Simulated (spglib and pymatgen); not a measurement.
Simulated powder pattern, Cu Kα, λ = 1.54184 Å (kinematic, ideal powder, no thermal factors, no anomalous dispersion; the 14 strongest lines at most, above 1 %, up to 2θ = 90°):

```
2θ (°)  I/Imax (%)
------  ----------
14.86           67
17.79           31
19.77           20
26.30          5.7
33.46          100
42.78           54
52.90           27
55.26         10.0
55.47           24
64.05           11
70.29          9.6
80.21          7.2
86.09          9.3
87.66          8.4
```

Task: Pick the candidate that matches the pattern.
(A) CrCl3, R-3, hexagonal axes (No. 148), a = b = 5.9961 Å, c = 17.8852 Å, α = β = 90.00°, γ = 120.00°
(B) CsCl, Pm-3m (No. 221), a = b = c = 4.1437 Å, α = β = γ = 90.00°
(C) CrF6, R-3, hexagonal axes (No. 148), a = b = 4.8048 Å, c = 13.1077 Å, α = β = 90.00°, γ = 120.00°
(D) LiCl, Fm-3m (No. 225), a = b = c = 5.0842 Å, α = β = γ = 90.00°

Result: A, CrCl3, R-3, hexagonal axes (No. 148), a = b = 5.9961 Å, c = 17.8852 Å, α = β = 90.00°, γ = 120.00°

Other candidates: CsCl, DFT-relaxed, Materials Project mp-22865; LiCl, DFT-relaxed, Materials Project mp-22905; CrF6, DFT-relaxed, Materials Project mp-1391848.

Structure: Materials Project mp-567504, relaxed with DFT. By spglib and pymatgen, symprec 0.01 Å.
